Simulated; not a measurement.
Spectroscopic constants of NaMg, multiplicity 2 (lowest of 2S+1 = 2, 4 at CCSD(T)/def2-TZVPP on PBE0 minima; our sources give no spin for the ground state, which may be another).

Constants: fifth-degree fit in 1/R to seven points, most abundant isotopes. In def2 and cc sets the state is the lowest found near the PBE0 minimum, followed along R.

Programs: an electronic-structure code (Gaussian basis) for Hartree–Fock, density functionals and correlated methods. Each number belongs to the level named beside it.

Energies at B3LYP/def2-TZVPP:

| R (Å) | E (hartree) |
|---|---|
| 3.168527 | -362.38604592 |
| 3.253703 | -362.38654318 |
| 3.332064 | -362.38681441 |
| 3.420647 | -362.38695450 |
| 3.509229 | -362.38696062 |
| 3.611440 | -362.38684802 |
| 3.730685 | -362.38660906 |

Task: With a reduced mass of 11.7384 u, find the minimum, the force constant and the constants.

Result: A fifth-degree polynomial in 1/R puts the minimum at r_e = 3.4685 Å with force constant 6.27 N/m. Then ω_e = (1/2πc)√(k/μ) = 95 cm⁻¹ and B_e = h/(8π²cμr_e²) = 0.1194 cm⁻¹; the cubic and quartic terms give α_e = 0.0028 and ω_e x_e = 2.2 cm⁻¹.

The program is an electronic-structure code.
